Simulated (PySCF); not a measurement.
Gas-phase reaction: 2 GaF + H₂ ⇌ 2 GaH + F₂

Method: PySCF energies plus ideal-gas RRHO corrections (1 bar). † marks an energy on the PBE0/def2-TZVP geometry and frequencies; other levels use their own. 6-31G* has spherical d functions here. All species are closed-shell singlets. Ga: all electrons, no relativistic terms. GaH: computed as isolated molecules; such fragments, hydroxides, amides, oligomers or adducts are transient or little studied in the gas.

HF/def2-TZVP† gives ΔH°(298 K) = 898 kJ.

**Question.** What do M06-2X/def2-TZVP†, HF/6-31G*, PBE0/def2-TZVP give?

**Answer.** M06-2X/def2-TZVP†: 914 kJ; HF/6-31G*: 877 kJ; PBE0/def2-TZVP: 875 kJ. For scale, ΔH°(298 K) is 898 kJ at this level, 886 kJ at ωB97M-V/def2-TZVP†, and runs from 849 to 967 kJ over the 20 levels computed.
